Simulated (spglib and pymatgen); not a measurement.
Space group Pnma (No. 62); a = 13.4360 Å, b = 7.8269 Å, c = 6.2867 Å, α = β = γ = 90.00°

| atom | site | symmetry | x | y | z |
|---|---|---|---|---|---|
| Ho | 4a | -1 | 0.0000 | 0.0000 | 0.0000 |
| Ho | 4c | .m. | 0.2338 | 0.2500 | 0.5044 |
| Zn | 4c | .m. | 0.4077 | 0.2500 | 0.0882 |
| S | 8d | 1 | 0.3319 | 0.0137 | 0.2553 |
| S | 4c | .m. | 0.0903 | 0.7500 | 0.2252 |
| S | 4c | .m. | 0.0693 | 0.2500 | 0.2583 |

Task: Decompose the zone-centre vibrations into irreducible representations and say which are IR or Raman active.

Result: Point group mmm, 28 atoms in the primitive cell, 84 modes. Γ = 11Ag + 7B1g + 11B2g + 7B3g + 10Au + 14B1u + 10B2u + 14B3u. Acoustic: B1u + B2u + B3u. IR active: 13B1u + 9B2u + 13B3u. Raman active: 11Ag + 7B1g + 11B2g + 7B3g. Silent: 10Au. (Labels as in phonopy's character tables, standard setting.)

Structure: Materials Project mp-1193207, relaxed with DFT. By spglib and pymatgen, symprec 0.01 Å.
